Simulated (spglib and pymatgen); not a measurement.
The cell below is in an arbitrary setting: basis, origin, orientation and order of atoms are not standard.

```cif
data_Ga4Gd6Ni12
_chemical_formula_sum 'Ga4 Gd6 Ni12'
_space_group_name_H-M_alt 'P 1'
_space_group_IT_number 1
_cell_length_a 14.81499
_cell_length_b 8.93377
_cell_length_c 7.73688
_cell_angle_alpha 125.264
_cell_angle_beta 29.496
_cell_angle_gamma 107.548
loop_
_space_group_symop_operation_xyz
  'x, y, z'
loop_
_atom_site_label
_atom_site_type_symbol
_atom_site_fract_x
_atom_site_fract_y
_atom_site_fract_z
_atom_site_occupancy
Ga1 Ga 0.13194 0.33391 0.38875 1
Ga2 Ga 0.13194 0.83391 0.38875 1
Ga3 Ga 0.63194 0.83391 0.88875 1
Ga4 Ga 0.63194 0.33391 0.88875 1
Gd1 Gd 0.13194 0.04427 0.88875 1
Gd2 Gd 0.42158 0.33391 0.59911 1
Gd3 Gd 0.42158 0.04427 0.01983 1
Gd4 Gd 0.84230 0.33391 0.17839 1
Gd5 Gd 0.84230 0.62355 0.75767 1
Gd6 Gd 0.13194 0.62355 0.88875 1
Ni1 Ni 0.47055 0.99530 0.55014 1
Ni2 Ni 0.47055 0.65669 0.87292 1
Ni3 Ni 0.45472 0.67252 0.24319 1
Ni4 Ni 0.79333 0.67252 0.22736 1
Ni5 Ni 0.13194 0.67252 0.56597 1
Ni6 Ni 0.80916 0.99530 0.53431 1
Ni7 Ni 0.79333 0.01113 0.90458 1
Ni8 Ni 0.79333 0.33391 0.90458 1
Ni9 Ni 0.79333 0.99530 0.22736 1
Ni10 Ni 0.47055 0.33391 0.87292 1
Ni11 Ni 0.13194 0.99530 0.21153 1
Ni12 Ni 0.47055 0.67252 0.55014 1
```

Problem. Determine the space group and list the independent atoms.

Solution. Cubic, point group m-3m, Pearson symbol cI44; the primitive cell holds 22 atoms. Sites, in one of the equivalent choices of origin:

Space group Im-3m (No. 229); a = b = c = 8.9338 Å, α = β = γ = 90.00°

```json
[
 {"atom": "Gd", "site": "12e", "symmetry": "4m.m", "x": "0.0000", "y": "0.0000", "z": "0.2896"},
 {"atom": "Ga", "site": "8c", "symmetry": ".-3m", "x": "0.2500", "y": "0.2500", "z": "0.2500"},
 {"atom": "Ni", "site": "24h", "symmetry": "m.m2", "x": "0.0000", "y": "0.3386", "z": "0.3386"}
]
```

Coordinates from mp-1191116 of the Materials Project (computed, not measured). Analysis: spglib and pymatgen, 0.01 Å.
